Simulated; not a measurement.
**Si (diamond structure), cut as (111) film, 18 layers, monofluoride, F-ended, Si18F2: gap against strain**

Calculation: PBE (plane waves to 420 eV, PAW).

Model cells with vacuum, atoms relaxed in the symmetry of the start, in-plane lattice strained and held; no spin polarisation, no spin-orbit coupling. All 7 runs at hand. Cells whose bonds changed on relaxing and cells without a resolved gap are not counted.

```
strain ε (%)  Kohn-Sham gap (eV)    fit  residual
------------  ------------------  -----  --------
-4.0                       0.278  0.281    -0.003
-2.0                       0.558  0.552     0.006
-1.0                       0.647  0.644     0.003
0.0                        0.703  0.708    -0.005
1.0                        0.737  0.743    -0.006
2.0                        0.755  0.750     0.005
```

Least squares on these 6 rows with a + b·ε + c·ε² gives a = 0.7082, b = 0.04946, c = -0.01436; the standard error (residuals over rows less coefficients) is 0.0070 eV. It is the least of the forms tried; the others: a + b·ε, 0.0661 eV.

Task: One run of the series is withheld: strain ε (%) 4.0. What does the fit predict for it, and what does the run give?

Result: The fit gives 0.676 eV; the run gives 0.740 eV. The fit is low by 0.064 eV, about 9 times its standard error. The row lies beyond the fitted range.
